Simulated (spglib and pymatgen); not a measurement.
```cif
data_Li4O24Os4Sr8
_chemical_formula_sum 'Li4 Sr8 Os4 O24'
_space_group_name_H-M_alt 'Fm-3m'
_space_group_IT_number 225
_space_group_name_Hall '-F 4 2 3'
_cell_length_a 7.93154
_cell_length_b 7.93154
_cell_length_c 7.93154
_cell_angle_alpha 90.000
_cell_angle_beta 90.000
_cell_angle_gamma 90.000
loop_
_atom_site_label
_atom_site_type_symbol
_atom_site_symmetry_multiplicity
_atom_site_Wyckoff_symbol
_atom_site_fract_x
_atom_site_fract_y
_atom_site_fract_z
_atom_site_occupancy
Li1 Li 4 b 0.50000 0.50000 0.50000 1
Sr1 Sr 8 c 0.25000 0.25000 0.25000 1
Os1 Os 4 a 0.00000 0.00000 0.00000 1
O1 O 24 e 0.00000 0.00000 0.23989 1
```

**Question.** How many optical modes are there at Γ, of which symmetry, and which show in IR and Raman spectra?

**Answer.** Point group m-3m, 10 atoms in the primitive cell, 30 modes. Γ = A1g + Eg + T1g + 2T2g + 5T1u + T2u. Acoustic: T1u. IR active: 4T1u. Raman active: A1g + Eg + 2T2g. Silent: T1g + T2u. (Labels as in phonopy's character tables, standard setting.)

Coordinates from mp-1205568 of the Materials Project (computed, not measured). Analysis: spglib and pymatgen, 0.01 Å.
